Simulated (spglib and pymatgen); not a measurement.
**Tm(GeRu)₂: one structure**

The cell below is in an arbitrary setting: basis, origin, orientation and order of atoms are not standard.

```
CELL_PARAMETERS angstrom
      8.17140     1.60758    -5.02287
     -7.50008     1.92328     7.24506
      5.51680     1.46232     0.02750
ATOMIC_POSITIONS crystal
  Ge 0.11301 0.07403 0.66409
  Ge 0.85341 0.07403 0.66409
  Ru 0.73321 0.57403 0.66409
  Ru 0.23321 0.57403 0.66409
  Tm 0.48321 0.07403 0.66409
```

Problem. Reduce this cell to its standard setting and name the space group.

Solution. Tetragonal, point group 4/mmm, Pearson symbol tI10; the primitive cell holds 5 atoms. Sites, in one of the equivalent choices of origin:

Space group I4/mmm (No. 139); a = 4.226 Å, b = 4.226 Å, c = 9.726 Å, α = 90.00°, β = 90.00°, γ = 90.00°

```csv
atom,site,symmetry,x,y,z
Tm,2a,4/mmm,0.0000,0.0000,0.0000
Ge,4e,4mm,0.0000,0.0000,0.3702
Ru,4d,-4m2,0.0000,0.5000,0.2500
```

Structure: Materials Project mp-570907, relaxed with DFT. (spglib and pymatgen; tolerance 0.01 Å.)
